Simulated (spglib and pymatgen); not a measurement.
# S in R-3

Space group R-3, hexagonal axes (No. 148); a = b = 10.8477 Å, c = 4.4981 Å, α = β = 90.00°, γ = 120.00°

```
atom  site  symmetry       x       y       z
----  ----  --------  ------  ------  ------
S      18f         1  0.1466  0.1890  0.0983
```

### Question
Which tensor components does the point group allow?

### Answer
Point group: -3
Centre of inversion: yes
Chiral (Sohncke) group: no
Spontaneous polarisation: forbidden
Dielectric tensor: 2 independent; non-zero ε11, ε22, ε33
Piezoelectric tensor: all zero
Elastic tensor: 7 independent; non-zero C11, C12, C13, C14, C15, C22, C23, C24, C25, C33, C44, C46, C55, C56, C66

(Cartesian frame: a along x, b in the xy plane; Voigt indices.)

Structure: Materials Project mp-7, relaxed with DFT. (spglib and pymatgen; tolerance 0.01 Å.)
